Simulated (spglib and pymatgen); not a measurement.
## Lu$_{3}$AlNi$_{8}$ structure problem

Space group P6₃/mmc (No. 194); a = b = 4.9938 Å, c = 15.8416 Å, α = β = 90.00°, γ = 120.00°

```json
[
 {"atom": "Lu", "site": "4f", "symmetry": "3m.", "x": "0.6667", "y": "0.3333", "z": "0.0438"},
 {"atom": "Lu", "site": "2d", "symmetry": "-6m2", "x": "0.6667", "y": "0.3333", "z": "0.2500"},
 {"atom": "Al", "site": "2a", "symmetry": "-3m.", "x": "0.0000", "y": "0.0000", "z": "0.0000"},
 {"atom": "Ni", "site": "12k", "symmetry": ".m.", "x": "0.1693", "y": "0.3385", "z": "0.1249"},
 {"atom": "Ni", "site": "2c", "symmetry": "-6m2", "x": "0.3333", "y": "0.6667", "z": "0.2500"},
 {"atom": "Ni", "site": "2b", "symmetry": "-6m2", "x": "0.0000", "y": "0.0000", "z": "0.2500"}
]
```

Q: List the spots of the zero-order Laue zone for the beam along [001].

A: one of each Friedel pair, out to 0.80 1/Å (kinematic intensities, thin crystal, no double diffraction; above 0.5 % of the strongest):

```tsv
hkl	g (1/Å)	d (Å)	I (%)
100	0.231	4.325	1.6
1 -1 0	0.231	4.325	1.6
010	0.231	4.325	1.6
2 -1 0	0.400	2.497	68
110	0.400	2.497	68
1 -2 0	0.400	2.497	68
200	0.462	2.162	30
2 -2 0	0.462	2.162	30
020	0.462	2.162	30
300	0.694	1.442	26
3 -3 0	0.694	1.442	26
030	0.694	1.442	26
4 -2 0	0.801	1.248	100
220	0.801	1.248	100
2 -4 0	0.801	1.248	100
```

The structure is the DFT-relaxed one (GGA, GGA+U or r2SCAN) of Materials Project entry mp-1191769. By spglib and pymatgen, symprec 0.01 Å.
